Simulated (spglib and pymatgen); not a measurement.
## Tb5Se2Cl3O10 in C2/m

```cif
data_Cl6O20Se4Tb10
_chemical_formula_sum 'Tb10 Se4 Cl6 O20'
_space_group_name_H-M_alt 'C2/m'
_space_group_IT_number 12
_space_group_name_Hall '-C 2y'
_cell_length_a 12.28239
_cell_length_b 5.50995
_cell_length_c 9.90766
_cell_angle_alpha 90.000
_cell_angle_beta 90.991
_cell_angle_gamma 90.000
loop_
_space_group_symop_operation_xyz
  'x, y, z'
  '-x, -y, -z'
  '-x, y, -z'
  'x, -y, z'
  'x+1/2, y+1/2, z'
  '-x+1/2, -y+1/2, -z'
  '-x+1/2, y+1/2, -z'
  'x+1/2, -y+1/2, z'
loop_
_atom_site_label
_atom_site_type_symbol
_atom_site_symmetry_multiplicity
_atom_site_Wyckoff_symbol
_atom_site_fract_x
_atom_site_fract_y
_atom_site_fract_z
_atom_site_occupancy
Tb1 Tb 4 i 0.21370 0.00000 0.10320 1
Tb2 Tb 4 i 0.09870 0.00000 0.76570 1
Tb3 Tb 2 b 0.00000 0.50000 0.00000 1
Se1 Se 4 i 0.09240 0.50000 0.31610 1
Cl1 Cl 4 i 0.33660 0.00000 0.35050 1
Cl2 Cl 2 c 0.50000 0.50000 0.50000 1
O1 O 8 j 0.35580 0.25420 0.05880 1
O2 O 8 j 0.05570 0.26120 0.20420 1
O3 O 4 i 0.27340 0.00000 0.71590 1
```

**Question.** Decompose the zone-centre vibrations into irreducible representations and say which are IR or Raman active.

**Answer.** Point group 2/m, 20 atoms in the primitive cell, 60 modes. Γ = 16Ag + 11Bg + 13Au + 20Bu. Acoustic: Au + 2Bu. IR active: 12Au + 18Bu. Raman active: 16Ag + 11Bg. Silent: none. (Labels as in phonopy's character tables, standard setting.)

**Question.** State what symmetry allows for the dielectric, piezoelectric and elastic tensors.

**Answer.** Point group: 2/m
Centre of inversion: yes
Chiral (Sohncke) group: no
Spontaneous polarisation: forbidden
Dielectric tensor: 4 independent; non-zero ε11, ε22, ε33, ε13
Piezoelectric tensor: all zero
Elastic tensor: 13 independent; non-zero C11, C12, C13, C15, C22, C23, C25, C33, C35, C44, C46, C55, C66

(Cartesian frame: b along y, a along x; Voigt indices.)

Coordinates from mp-555909 of the Materials Project (computed, not measured). Worked out with spglib and pymatgen to 0.01 Å.
